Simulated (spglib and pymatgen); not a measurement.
Film: Li3LaBi2, P-3m1 (No. 164), a = b = 4.7355 Å, c = 7.6028 Å, α = β = 90.00°, γ = 120.00°.

Substrate: AlN, P6₃mc (No. 186), a = b = 3.1286 Å, c = 5.0170 Å, α = β = 90.00°, γ = 120.00°; face (001).

Problem. How well do low-index faces of Li3LaBi2 match AlN (001)? Give a small common cell within about 3 % in length and 1 % in angle.

Solution. This is not unique; one that fits is lattice matching after Zur and McGill, cells up to 250 Å², about 3 % in length and 1 % in angle, strain as put on the film; geometry alone, chemistry at the interface ignored.

| film face | film meshes | substrate meshes | area (Å²) | side 1 (Å) | side 2 (Å) | angle (°) | strain 1 (%) | strain 2 (%) |
|---|---|---|---|---|---|---|---|---|
| (001) | 3 | 7 | 59.3 | 8.28 | 8.28 | 60.0 | +0.9 | +0.9 |
| (100) | none | – | – | – | – | – | – | – |
| (110) | none | – | – | – | – | – | – | – |
| (012) | none | – | – | – | – | – | – | – |

AlN: The structure is the DFT-relaxed one (GGA, GGA+U or r2SCAN) of Materials Project entry mp-661.

Structure: Materials Project mp-1018768, relaxed with DFT. Worked out with spglib and pymatgen to 0.01 Å.
